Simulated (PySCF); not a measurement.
Gas-phase reaction: 4 Si2H5 + 3 H3SiNH2 = 2 SiH4 + 3 trisilylamine

Method: PySCF energies plus ideal-gas RRHO corrections (1 bar). † marks an energy on the PBE0/def2-TZVP geometry and frequencies; other levels use their own. 6-31G* has spherical d functions here. Open shells (unrestricted): Si2H5 (multiplicity 2); the rest are closed-shell singlets. Si2H5, H3SiNH2: computed as isolated molecules; such fragments, hydroxides, amides, oligomers or adducts are transient or little studied in the gas. The harmonic model lacks anharmonicity and excited electronic states, which grow with temperature; levels with a mode under 35 cm⁻¹ are left out. Internal rotation in Si2H5, H3SiNH2, trisilylamine is treated as a harmonic vibration of one conformer, which makes the entropy rough.

| level | ΔE electronic, kJ | ΔH°(298 K), kJ | ΔS°(298 K), J/K | ΔG°(2000 K), kJ |
|---|---|---|---|---|
| BLYP/def2-TZVP† | -809 | -818 | -452 | 69 |
| HF/6-31G* | -803 | -808 | -468 | 118 |
| M06-2X/def2-TZVP† | -961 | -970 | -452 | -83 |
| PBE/def2-TZVP† | -776 | -785 | -452 | 101 |
| r2SCAN/def2-TZVP† | -850 | -859 | -452 | 28 |
| LDA/def2-TZVP† | -902 | -911 | -452 | -25 |
| ωB97M-V/def2-TZVP† | -972 | -981 | -452 | -95 |
ΔH° is lowest at ωB97M-V/def2-TZVP† and highest at PBE/def2-TZVP†. No reference value is set beside these.
